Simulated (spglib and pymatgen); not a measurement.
Space group Cm (No. 8); a = 8.2529 Å, b = 8.2540 Å, c = 5.8330 Å, α = γ = 90.00°, β = 90.05°

```json
[
 {"atom": "Rb", "site": "2a", "symmetry": "m", "x": "0.0026", "y": "0.0000", "z": "0.0011"},
 {"atom": "Tl", "site": "2a", "symmetry": "m", "x": "0.0047", "y": "0.5000", "z": "0.5172"},
 {"atom": "Br", "site": "4b", "symmetry": "1", "x": "0.2525", "y": "0.2518", "z": "0.5147"},
 {"atom": "Br", "site": "2a", "symmetry": "m", "x": "0.4913", "y": "0.0000", "z": "0.0160"}
]
```

**Question.** Do the factor-group analysis of the Γ-point phonons.

**Answer.** Point group m, 5 atoms in the primitive cell, 15 modes. Γ = 9A' + 6A''. Acoustic: 2A' + A''. IR active: 7A' + 5A''. Raman active: 7A' + 5A''. Silent: none. (Labels as in phonopy's character tables, standard setting.)

Structure: Materials Project mp-998391, relaxed with DFT. By spglib and pymatgen, symprec 0.01 Å.
